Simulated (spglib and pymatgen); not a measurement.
**Ho5Pt4: a form to analyse**

Space group Pnma (No. 62); a = 7.449 Å, b = 14.431 Å, c = 7.531 Å, α = 90.00°, β = 90.00°, γ = 90.00°

```json
[
 {"atom": "Ho", "site": "8d", "symmetry": "1", "x": "0.1562", "y": "0.6222", "z": "0.3327"},
 {"atom": "Ho", "site": "8d", "symmetry": "1", "x": "0.4982", "y": "0.0936", "z": "0.3200"},
 {"atom": "Ho", "site": "4c", "symmetry": ".m.", "x": "0.1819", "y": "0.2500", "z": "0.4887"},
 {"atom": "Pt", "site": "8d", "symmetry": "1", "x": "0.1844", "y": "0.0414", "z": "0.5326"},
 {"atom": "Pt", "site": "4c", "symmetry": ".m.", "x": "0.0475", "y": "0.2500", "z": "0.8874"},
 {"atom": "Pt", "site": "4c", "symmetry": ".m.", "x": "0.3161", "y": "0.2500", "z": "0.1419"}
]
```

### Question
Which reflections appear in the electron diffraction pattern down [210]?

### Answer
one of each Friedel pair, out to 0.57 1/Å (kinematic intensities, thin crystal, no double diffraction; above 0.5 % of the strongest):

| hkl | g (1/Å) | d (Å) | I (%) |
|---|---|---|---|
| 1 -2 1 | 0.234 | 4.269 | 3.6 |
| 1 -2 -1 | 0.234 | 4.269 | 3.6 |
| 002 | 0.266 | 3.765 | 4.2 |
| 2 -4 0 | 0.386 | 2.591 | 53 |
| 2 -4 1 | 0.408 | 2.450 | 100 |
| 2 -4 -1 | 0.408 | 2.450 | 100 |
| 1 -2 3 | 0.443 | 2.259 | 7.0 |
| 1 -2 -3 | 0.443 | 2.259 | 7.0 |
| 2 -4 2 | 0.468 | 2.135 | 3.1 |
| 2 -4 -2 | 0.468 | 2.135 | 3.1 |
| 004 | 0.531 | 1.883 | 7.8 |
| 2 -4 3 | 0.555 | 1.803 | 12 |
| 2 -4 -3 | 0.555 | 1.803 | 12 |
| 1 -2 4 | 0.565 | 1.770 | 35 |
| 1 -2 -4 | 0.565 | 1.770 | 35 |

Coordinates from mp-1198999 of the Materials Project (computed, not measured). By spglib and pymatgen, symprec 0.01 Å.
